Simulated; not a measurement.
A set of related cells and their size of the site moment on Sc.

Cell A: a sheet of composition Sc2, 2 atoms, hexagonal cell of 5.27 Å (24.0 Å²), symmetry P6/mmm, 0.0 Å thick under 16 Å of vacuum, in-plane vectors relaxed; planes from bottom to top: Sc2, all atoms in one plane; a model cell; spin state with PBE: parallel moments, net moment 3.5 μB a cell, k-point mesh 18×18×1.
```yaml
crystal:
  lattice:
    - [5.26900, 0.00000, 0.00000]
    - [-2.63450, 4.56309, 0.00000]
    - [0.00000, 0.00000, 16.00000]
  atoms:
    - { symbol: Sc, position: [0.33333, 0.66667, 0.50000] }
    - { symbol: Sc, position: [0.66667, 0.33333, 0.50000] }
```

Cell B: a sheet of composition Sc3, 3 atoms, hexagonal cell of 6.05 Å (31.7 Å²), symmetry P6/mmm, 0.0 Å thick under 16 Å of vacuum, in-plane vectors relaxed; planes from bottom to top: Sc3, all atoms in one plane; a model cell; spin state with PBE: parallel moments, net moment 3.9 μB a cell, k-point mesh 12×12×1.
```yaml
crystal:
  lattice:
    - [6.05208, 0.00000, 0.00000]
    - [-3.02604, 5.24125, 0.00000]
    - [0.00000, 0.00000, 16.00000]
  atoms:
    - { symbol: Sc, position: [0.50000, 0.00000, 0.50000] }
    - { symbol: Sc, position: [0.00000, 0.50000, 0.50000] }
    - { symbol: Sc, position: [0.50000, 0.50000, 0.50000] }
```

Cell C: a sheet of composition Sc, 1 atom, square cell of 2.93 Å (8.6 Å²), symmetry P4/mmm, 0.0 Å thick under 16 Å of vacuum, in-plane vectors relaxed; planes from bottom to top: Sc; a model cell; spin state with PBE: net moment 1.1 μB a cell, k-point mesh 20×20×1.
```yaml
crystal:
  lattice:
    - [2.93459, 0.00000, 0.00000]
    - [0.00000, 2.93459, 0.00000]
    - [0.00000, 0.00000, 16.00000]
  atoms:
    - { symbol: Sc, position: [0.00000, 0.00000, 0.50000] }
```

Cell D: a sheet of composition Sc, 1 atom, hexagonal cell of 3.14 Å (8.6 Å²), symmetry P6/mmm, 0.0 Å thick under 16 Å of vacuum, in-plane vectors relaxed; planes from bottom to top: Sc; a model cell; spin state with PBE: net moment 1.2 μB a cell, k-point mesh 24×24×1.
```
CELL_PARAMETERS angstrom
      3.14373     0.00000     0.00000
     -1.57186     2.72255     0.00000
      0.00000     0.00000    16.00000
ATOMIC_POSITIONS crystal
  Sc 0.00000 0.00000 0.50000
```

Plane-wave PAW calculations with the program, its PAW set soft_1, cutoff 420 eV, 500 eV for r2SCAN. The structures are at rest with PBE; other levels are single points on them. Neutral cells; Fermi-Dirac smearing of at most 0.10 eV in the solids, energies taken to zero width. The lattices are those relaxed with PBE, so at other levels the solids can be strained, which adds to the spread. No search over spin orders was made beyond those shown. A dispersion term ran beside these levels; it doesn't touch the electrons. Spin density integrated in a sphere around each atom; mean over the atoms, with the range where they differ.

Values (μB):

```
system   PBE  r2SCAN
------  ----  ------
A       1.08    1.21
B       0.72    0.86
C       0.57    0.64
D       0.60    0.56
```

With PBE the value is lowest for C and highest for A. With r2SCAN the value is lowest for D and highest for A.
